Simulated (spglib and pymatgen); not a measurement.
The cell below is in an arbitrary setting: basis, origin, orientation and order of atoms are not standard.

```yaml
crystal:
  lattice:
    - [-1.15779, -2.68434, -2.24966]
    - [3.40193, -4.96850, 4.17770]
    - [-9.40804, 8.86741, -5.73891]
  atoms:
    - { symbol: Dy, position: [0.57886, 0.48159, 0.92302] }
    - { symbol: Dy, position: [0.57886, 0.48159, 0.19812] }
    - { symbol: In, position: [0.07886, 0.48159, 0.56057] }
    - { symbol: Ni, position: [0.07886, 0.48159, 0.36051] }
    - { symbol: Ni, position: [0.07886, 0.48159, 0.76063] }
```

### Question
Determine the space group and list the independent atoms.

### Answer
Orthorhombic, point group mmm, Pearson symbol oS10; the primitive cell holds 5 atoms. Sites, in one of the equivalent choices of origin:

Space group Cmmm (No. 65); a = 3.843 Å, b = 14.145 Å, c = 3.689 Å, α = β = γ = 90.00°

| atom | site | symmetry | x | y | z |
|---|---|---|---|---|---|
| Dy | 4j | m2m | 0.5000 | 0.1375 | 0.5000 |
| In | 2a | mmm | 0.0000 | 0.0000 | 0.0000 |
| Ni | 4i | m2m | 0.0000 | 0.2001 | 0.0000 |

Coordinates from mp-1068319 of the Materials Project (computed, not measured). Analysis: spglib and pymatgen, 0.01 Å.
